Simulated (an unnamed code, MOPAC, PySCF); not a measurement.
Process, species as SMILES: [CH3][Ge]([I])([CH3])[CH3] [iodo(trimethyl)germane] → [CH3] (CH3) + [CH3][Ge]([CH3])[I] (the C-Ge bond breaks)

Wanted: bond dissociation energy (enthalpy at 298 K), in kcal/mol. Terms: def2 sets with scalar-relativistic core potentials past Kr; six Cartesian d functions in 6-31G* and its kin unless marked 5d; UHF or UKS for open shells; STO-3G and 3-21G all-electron and non-relativistic; LANL2DZ with its own core potentials from Na on; valence correlation only (noble-gas shells and the d and f shells of earlier blocks); dispersion terms only where a functional's name holds one; no spin-orbit coupling; PM7 with its own dispersion and hydrogen-bond terms. First-principles rows: single points at B3LYP-D3(BJ) geometries (unnamed code), with unscaled harmonic terms from B3LYP/6-31G* (LANL2DZ past Ar) (unnamed code) at its own minima. Semi-empirical rows: MOPAC heats of formation at their own minima for 298 K.

```tsv
level	program	bond dissociation energy (enthalpy at 298 K) (kcal/mol)
PM6	MOPAC	58.2
PM7	MOPAC	46.6
MNDO	MOPAC	49.9
PBE/LANL2DZ	unnamed code	76.2
BLYP/6-31G* with LANL2DZ past Ar	unnamed code	71.0
B3LYP/def2-SVP	unnamed code	72.6
M06-2X/6-31G* with LANL2DZ past Ar (5d)	PySCF	84.4
MP2/STO-3G	unnamed code	102.2
MP2/6-31G* with LANL2DZ past Ar	unnamed code	77.9
PBE/def2-TZVPD	unnamed code	74.0
r2SCAN-D4/def2-TZVPD	unnamed code + dftd4	72.8
PBE0/def2-TZVPD	unnamed code	75.2
```

No value to compare with is used here. The 9 habitual levels span 46.6 (PM7) to 102.2 kcal/mol (MP2/STO-3G); PBE/def2-TZVPD gives 74.0.

The levels are drawn from those run, B3LYP/6-31G* more often than the rest, none by its result; left out are runs that failed, that the program found above a lower state of the same kind, or whose <S^2> lies over 0.5 above the pure value.
